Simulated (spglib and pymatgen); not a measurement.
Space group P2₁/c (No. 14); a = 7.114 Å, b = 7.661 Å, c = 12.710 Å, α = γ = 90.00°, β = 122.94°

```
atom  site  symmetry       x       y       z
----  ----  --------  ------  ------  ------
Na      2d        -1  0.5000  0.0000  0.5000
Na      4e         1  0.2945  0.4108  0.2616
Er      2a        -1  0.0000  0.0000  0.0000
Br      4e         1  0.2449  0.6931  0.0796
Br      4e         1  0.0959  0.0611  0.2401
Br      4e         1  0.3835  0.1780  0.0645
```

Task: List all atoms of the conventional cell.

Result: 20 atoms, in fractional coordinates:

| atom | x | y | z |
|---|---|---|---|
| Na | 0.5000 | 0.0000 | 0.5000 |
| Na | 0.5000 | 0.5000 | 0.0000 |
| Na | 0.2945 | 0.0892 | 0.7616 |
| Na | 0.2945 | 0.4108 | 0.2616 |
| Na | 0.7055 | 0.5892 | 0.7384 |
| Na | 0.7055 | 0.9108 | 0.2384 |
| Er | 0.0000 | 0.0000 | 0.0000 |
| Er | 0.0000 | 0.5000 | 0.5000 |
| Br | 0.2449 | 0.6931 | 0.0796 |
| Br | 0.2449 | 0.8069 | 0.5796 |
| Br | 0.7551 | 0.1931 | 0.4204 |
| Br | 0.7551 | 0.3069 | 0.9204 |
| Br | 0.0959 | 0.0611 | 0.2401 |
| Br | 0.0959 | 0.4389 | 0.7401 |
| Br | 0.9041 | 0.5611 | 0.2599 |
| Br | 0.9041 | 0.9389 | 0.7599 |
| Br | 0.3835 | 0.1780 | 0.0645 |
| Br | 0.3835 | 0.3220 | 0.5645 |
| Br | 0.6165 | 0.6780 | 0.4355 |
| Br | 0.6165 | 0.8220 | 0.9355 |

The structure is the DFT-relaxed one (GGA, GGA+U or r2SCAN) of Materials Project entry mp-1210529. Analysis: spglib and pymatgen, 0.01 Å.
